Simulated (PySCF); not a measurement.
Gas-phase reaction: GeHCl₃ + 4 H → GeH₃Cl + 2 HCl

Energies from PySCF, thermal terms from the rigid-rotor harmonic-oscillator model, ideal gas at 1 bar. † marks an energy on the PBE0/def2-TZVP geometry and frequencies; other levels use their own. MP2 freezes the core. 6-31G* has spherical d functions here. Open shells (unrestricted): H (multiplicity 2); the rest are closed-shell singlets. B3LYP is the form with VWN-RPA correlation. Ge: all electrons, no relativistic terms. MP2 isn't extrapolated to the basis-set limit.

ωB97M-V/def2-TZVP† gives ΔH°(298 K) = -742 kJ.

### Question
What do MP2/def2-SVP†, B3LYP/6-31G*, PBE0/def2-TZVP give?

### Answer
MP2/def2-SVP†: -668 kJ; B3LYP/6-31G*: -748 kJ; PBE0/def2-TZVP: -717 kJ. For scale, ΔH°(298 K) is -742 kJ at this level, -738 kJ at ωB97X-V/def2-TZVP†, and runs from -853 to -541 kJ over the 20 levels computed.
